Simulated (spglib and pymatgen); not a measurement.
**Pr(MnSi)2: a form to analyse**

Space group I4/mmm (No. 139); a = b = 4.145 Å, c = 10.684 Å, α = β = γ = 90.00°

| atom | site | symmetry | x | y | z |
|---|---|---|---|---|---|
| Pr | 2a | 4/mmm | 0.0000 | 0.0000 | 0.0000 |
| Mn | 4d | -4m2 | 0.0000 | 0.5000 | 0.2500 |
| Si | 4e | 4mm | 0.0000 | 0.0000 | 0.3847 |

**Question.** List the spots of the zero-order Laue zone for the beam along [110].

**Answer.** one of each Friedel pair, out to 0.82 1/Å (kinematic intensities, thin crystal, no double diffraction; above 0.5 % of the strongest):

```json
[
 {"hkl": "002", "g (1/Å)": "0.187", "d (Å)": "5.342", "I (%)": "0.5"},
 {"hkl": "1 -1 0", "g (1/Å)": "0.341", "d (Å)": "2.931", "I (%)": "14"},
 {"hkl": "004", "g (1/Å)": "0.374", "d (Å)": "2.671", "I (%)": "39"},
 {"hkl": "1 -1 2", "g (1/Å)": "0.389", "d (Å)": "2.569", "I (%)": "100"},
 {"hkl": "1 -1 -2", "g (1/Å)": "0.389", "d (Å)": "2.569", "I (%)": "100"},
 {"hkl": "1 -1 4", "g (1/Å)": "0.507", "d (Å)": "1.974", "I (%)": "7.1"},
 {"hkl": "1 -1 -4", "g (1/Å)": "0.507", "d (Å)": "1.974", "I (%)": "7.1"},
 {"hkl": "006", "g (1/Å)": "0.562", "d (Å)": "1.781", "I (%)": "0.9"},
 {"hkl": "1 -1 6", "g (1/Å)": "0.657", "d (Å)": "1.522", "I (%)": "27"},
 {"hkl": "1 -1 -6", "g (1/Å)": "0.657", "d (Å)": "1.522", "I (%)": "27"},
 {"hkl": "2 -2 0", "g (1/Å)": "0.682", "d (Å)": "1.465", "I (%)": "54"},
 {"hkl": "008", "g (1/Å)": "0.749", "d (Å)": "1.335", "I (%)": "41"},
 {"hkl": "2 -2 4", "g (1/Å)": "0.778", "d (Å)": "1.285", "I (%)": "12"},
 {"hkl": "2 -2 -4", "g (1/Å)": "0.778", "d (Å)": "1.285", "I (%)": "12"},
 {"hkl": "1 -1 8", "g (1/Å)": "0.823", "d (Å)": "1.215", "I (%)": "1.1"},
 {"hkl": "1 -1 -8", "g (1/Å)": "0.823", "d (Å)": "1.215", "I (%)": "1.1"}
]
```

Coordinates from mp-5423 of the Materials Project (computed, not measured). By spglib and pymatgen, symprec 0.01 Å.
